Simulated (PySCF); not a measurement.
Gas-phase reaction: 2 HfCl3OH + H2 + 4 O ⇌ 2 HfCl2(OH)2 + 2 ClO

Energies from PySCF, thermal terms from the rigid-rotor harmonic-oscillator model, ideal gas at 1 bar. † marks an energy on the PBE0/def2-TZVP geometry and frequencies. Open shells (unrestricted): O (multiplicity 3), ClO (multiplicity 2); the rest are closed-shell singlets. Spin-orbit splitting is ignored; it lowers the true energy and changes the entropy of O, ClO. Hf: scalar-relativistic def2 core potential, no spin-orbit coupling. HfCl3OH, HfCl2(OH)2: computed as isolated molecules; such fragments, hydroxides, amides, oligomers or adducts are transient or little studied in the gas.

ωB97X-V/def2-TZVP† gives ΔH°(298 K) = -1052 kJ.

### Question
What do PBE0/def2-QZVP†, PBE/def2-TZVP†, BLYP/def2-TZVP† give?

### Answer
PBE0/def2-QZVP†: -1056 kJ; PBE/def2-TZVP†: -1203 kJ; BLYP/def2-TZVP†: -1140 kJ. For scale, ΔH°(298 K) is -1052 kJ at this level, -1048 kJ at ωB97M-V/def2-TZVP†, and runs from -1523 to -988 kJ over the 12 levels computed.
